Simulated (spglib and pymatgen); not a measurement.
Space group C2/c (No. 15); a = 25.681 Å, b = 7.861 Å, c = 12.684 Å, α = γ = 90.00°, β = 99.54°

| atom | site | symmetry | x | y | z |
|---|---|---|---|---|---|
| Rb | 8f | 1 | 0.4484 | 0.2575 | 0.0640 |
| Rb | 8f | 1 | 0.3460 | 0.1826 | 0.3548 |
| Rb | 8f | 1 | 0.1623 | 0.1845 | 0.3017 |
| Lu | 4e | 2 | 0.0000 | 0.2105 | 0.2500 |
| Lu | 4c | -1 | 0.2500 | 0.2500 | 0.0000 |
| Cl | 8f | 1 | 0.3273 | 0.0514 | 0.0772 |
| Cl | 8f | 1 | 0.0589 | 0.4354 | 0.1811 |
| Cl | 8f | 1 | 0.1789 | 0.0363 | 0.0331 |
| Cl | 8f | 1 | 0.0592 | 0.0333 | 0.6986 |
| Cl | 8f | 1 | 0.0565 | 0.2166 | 0.4355 |
| Cl | 8f | 1 | 0.2499 | 0.3827 | 0.1868 |

Q: List the strongest reflections for Cu Kα radiation (λ = 1.54184 Å).

A: Simulated powder pattern, Cu Kα, λ = 1.54184 Å (kinematic, ideal powder, no thermal factors, no anomalous dispersion; the 30 strongest lines at most, above 1 %, up to 2θ = 90°):

```csv
2θ (°),I/Imax (%),hkl
13.99,15,(400)
14.05,51,(111)
14.72,16,(-2 0 2)
16.21,36,(-3 1 1)
16.82,11,(202)
21.08,11,(-5 1 1)
22.62,32,(020)
22.98,78,(511)
23.39,26,(-6 0 2)
23.90,100,(-1 1 3)
26.99,15,(-7 1 1)
30.42,15,(-1 1 4)
31.11,23,(-6 2 1)
31.45,20,(422)
32.07,11,(513)
32.72,12,(621)
32.77,72,(-6 2 2)
34.01,30,(404)
35.44,17,(10 0 0)
35.80,11,(622)
37.14,11,(-1 3 2)
39.94,14,(531)
40.50,14,(-1 3 3)
41.24,15,(424)
41.96,23,(-7 1 5)
42.46,12,(532)+(10 2 0)
42.78,13,(-2 0 6)
44.49,9.2,(515)
46.96,9.4,(10 2 2)
48.92,24,(-2 2 6)
```

The structure is the DFT-relaxed one (GGA, GGA+U or r2SCAN) of Materials Project entry mp-1209449. (spglib and pymatgen; tolerance 0.01 Å.)
